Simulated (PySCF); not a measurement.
Gas-phase reaction: HCN + 2 H → CH2NH

Method: PySCF energies plus ideal-gas RRHO corrections (1 bar). † marks an energy on the PBE0/def2-TZVP geometry and frequencies; other levels use their own. 6-31G* has spherical d functions here. Open shells (unrestricted): H (multiplicity 2); the rest are closed-shell singlets. B3LYP is the form with VWN-RPA correlation. CH2NH: computed as isolated molecules; such fragments, hydroxides, amides, oligomers or adducts are transient or little studied in the gas. The harmonic model lacks anharmonicity and excited electronic states, which grow with temperature; levels with a mode under 35 cm⁻¹ are left out.

ΔH° and ΔS° at 298 K: B3LYP/6-31G* -486 kJ, -204 J/K; HF/def2-TZVP† -365 kJ, -204 J/K; M06-2X/def2-TZVP† -473 kJ, -204 J/K.

### Question
With the heat capacities included, give log10 K (1 bar) at 600, 800, 1200, 1400, 2000 K from B3LYP/6-31G*, HF/def2-TZVP†, M06-2X/def2-TZVP†.

### Answer
| T (K) | B3LYP/6-31G* | HF/def2-TZVP† | M06-2X/def2-TZVP† |
|---|---|---|---|
| 600 | 31.3 | 20.8 | 30.1 |
| 800 | 20.5 | 12.6 | 19.6 |
| 1200 | 9.5 | 4.2 | 8.9 |
| 1400 | 6.3 | 1.8 | 5.8 |
| 2000 | 0.6 | -2.5 | 0.3 |
